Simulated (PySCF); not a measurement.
Gas-phase reaction: SnBr₄ + H₂ + HCl ⇌ SnH₃Cl + 2 Br₂

Energies from PySCF (xtb for GFN2), thermal terms from the rigid-rotor harmonic-oscillator model, ideal gas at 1 bar. † marks an energy on the PBE0/def2-TZVP geometry and frequencies; other levels use their own. MP2 freezes the core. All species are closed-shell singlets. B3LYP is the form with VWN-RPA correlation. Sn: scalar-relativistic def2 core potential, no spin-orbit coupling. Br: all electrons, no relativistic terms. SnH₃Cl: computed as isolated molecules; such fragments, hydroxides, amides, oligomers or adducts are transient or little studied in the gas. MP2 isn't extrapolated to the basis-set limit; its ΔH°(298 K) is 523.1 kJ in def2-SVP and 511.6 kJ in def2-TZVPP. The harmonic model lacks anharmonicity and excited electronic states, which grow with temperature; levels with a mode under 35 cm⁻¹ are left out. Soft modes under 120 cm⁻¹ make the harmonic entropy rough for SnBr₄.

```csv
level,"ΔE electronic, kJ","ΔH°(298 K), kJ","ΔS°(298 K), J/K","ΔG°(1200 K), kJ"
B3LYP/def2-TZVP†,438,435,34,406
GFN2-xTB,337,334,19,322
M06-2X/def2-TZVP†,498,496,34,466
MP2/def2-SVP†,526,523,34,494
PBE/def2-SVP,438,434,32,406
PBE0/def2-QZVP†,456,453,34,423
PBE0/def2-SVP†,456,453,34,424
r2SCAN/def2-TZVP†,479,476,34,446
```
ΔH° is lowest at GFN2-xTB and highest at MP2/def2-SVP†. No reference value is set beside these.
